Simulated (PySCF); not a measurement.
Gas-phase reaction: 3 SiH₂ + 4 Cl ⇌ 2 SiHCl₂ + SiH₄

Method: PySCF energies plus ideal-gas RRHO corrections (1 bar). † marks an energy on the PBE0/def2-TZVP geometry and frequencies; other levels use their own. CCSD(T) freezes the core. 6-31G* has spherical d functions here. Open shells (unrestricted): Cl (multiplicity 2, electronic degeneracy 6), SiHCl₂ (multiplicity 2); the rest are closed-shell singlets. Spin-orbit splitting is ignored; it lowers the true energy and changes the entropy of Cl. B3LYP is the form with VWN-RPA correlation. SiHCl₂: computed as isolated molecules; such fragments, hydroxides, amides, oligomers or adducts are transient or little studied in the gas. CCSD(T) isn't extrapolated to the basis-set limit; its ΔH°(298 K) is -1390.7 kJ in def2-SVP and -1500.5 kJ in def2-TZVPP. The harmonic model lacks anharmonicity and excited electronic states, which grow with temperature; levels with a mode under 35 cm⁻¹ are left out.

ΔH° and ΔS° at 298 K: B3LYP/6-31G* -1451 kJ, -496 J/K; BLYP/def2-TZVP† -1478 kJ, -497 J/K; CCSD(T)/def2-SVP† -1391 kJ, -497 J/K.

**Question.** With the heat capacities included, give log10 K (1 bar) at 500, 600, 1000, 1200, 1400 K from B3LYP/6-31G*, BLYP/def2-TZVP†, CCSD(T)/def2-SVP†.

**Answer.** 
```csv
T (K),B3LYP/6-31G*,BLYP/def2-TZVP†,CCSD(T)/def2-SVP†
500,125.5,128.3,119.2
600,100.2,102.5,94.9
1000,49.6,50.9,46.4
1200,37.0,38.0,34.2
1400,27.9,28.9,25.6
```
